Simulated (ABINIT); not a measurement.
ABINIT 10.0.3, DFT, PBE, plane waves, JTH v2.0 PBE PAW: SbPt7 (from the phase in space group 225, mp-1030) (SbPt7), 8 atoms. Basis and mesh were picked for this test and aren't claimed converged.

| Item | Result |
|---|---|
| cell | 5.65, 5.65, 5.65 Å; 60, 60, 60° |
| task | scf |
| ecut | 15 Ha |
| pawecutdg | 30 Ha |
| nband | 48 |
| k mesh (ngkpt) | 4×4×4 |
| shiftk | 0×0×0 |
| nstep | 100 |
| tolvrs | 1e-09 |
| occopt | 7 |
| tsmear | 0.002 Ha |
| prtwf | 0 |
| prtden | 0 |
| paral_kgb | 1 |
| ranks over k-points and spins (np_spkpt) | 2 |
| ranks over bands (npband) | 1 |
| ranks over FFT planes (npfft) | 1 |
| bands a rank in one block (bandpp) | 48 |
| wfoptalg | 114 |
| nline | 4 (default) |
| kptopt | 1 (default) |
| k-points after symmetry | 8 |
| bands | 48 |
| symmetry operations | 48 |

Settings of this run: diemac = 12, diemix = 0.2, iscf = 17, iprcel = 0, npulayit = 7, dielng = 1.07748; 2 ranks.

```tsv
iteration	deltaE (Ha)	residm	nres2
1	-2.719E+02	1.426E-03	1.444E+01
2	2.977E-02	4.213E-05	6.660E+00
3	2.503E-02	2.354E-05	6.735E-01
4	4.394E-03	4.525E-04	1.349E-01
5	1.807E-03	3.492E-06	4.698E-03
6	-1.053E-04	1.183E-06	3.662E-03
7	-1.283E-04	3.354E-07	2.932E-03
8	-2.871E-05	1.071E-07	2.337E-04
9	1.008E-06	3.877E-08	6.577E-05
10	-2.722E-07	1.466E-08	7.126E-06
11	-1.321E-07	3.297E-09	2.954E-06
12	-1.102E-07	1.091E-09	1.216E-06
13	-4.596E-08	3.205E-10	7.605E-07
14	-2.962E-08	9.174E-11	4.910E-07
15	-1.889E-08	9.680E-11	3.188E-07
16	-1.194E-08	3.113E-11	2.073E-07
17	-7.604E-09	1.001E-11	1.342E-07
18	-5.073E-09	9.994E-12	8.556E-08
19	-3.111E-09	6.494E-13	5.504E-08
20	-1.862E-09	9.818E-13	3.423E-08
21	-1.220E-09	6.210E-14	2.131E-08
22	-7.547E-10	6.571E-14	1.362E-08
23	-4.522E-10	1.737E-14	8.691E-09
24	-2.943E-10	1.237E-14	5.560E-09
25	-1.839E-10	5.389E-15	3.559E-09
26	-1.096E-10	2.321E-15	2.278E-09
27	-5.980E-11	7.270E-16	1.457E-09
28	-3.723E-11	9.514E-16	9.328E-10
```

It converged after 28 SCF iterations.

Q: The cycle is slow. Which setting should be changed?

A: One answer among several that fit: diemix = 0.7 (default) (13 SCF iterations) or diemix = 1 (13 SCF iterations) or diemix = 0.4 (14 SCF iterations), all else kept. The first change moves the result by: energy under 0.001 meV/atom, pressure equal as printed. Counts are of single runs.
